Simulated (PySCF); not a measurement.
Ligand exchange on a metal centre used in film growth or etching (W F-CH3). All species are isolated molecules in the gas phase. One relaxed conformer stands for each flexible species; it need not be the lowest.

Computed with PBE-D3(BJ)/def2-TZVP // r2SCAN-D4/def2-SVP run with PySCF. 

| species | mean distance from the central atom to its bonded neighbours (Å) | charge on the central atom (Mulliken) (e) |
|---|---|---|
| 0 of 6 F replaced by CH3 ([W(F)6]) | 1.848 | 1.54 |
| 2 of 6 F replaced by CH3 | 1.959 | (withheld) |
| 4 of 6 F replaced by CH3 ([W(F)2(CH3)4]) | 2.064 | (withheld) |
| 6 of 6 F replaced by CH3 ([W(CH3)6]) | 2.162 | 0.85 |

Q: Fill in the missing entries.

A: 
- 2 of 6 F replaced by CH3, charge on the central atom (Mulliken) (e): 1.29
- 4 of 6 F replaced by CH3 ([W(F)2(CH3)4]), charge on the central atom (Mulliken) (e): 1.06
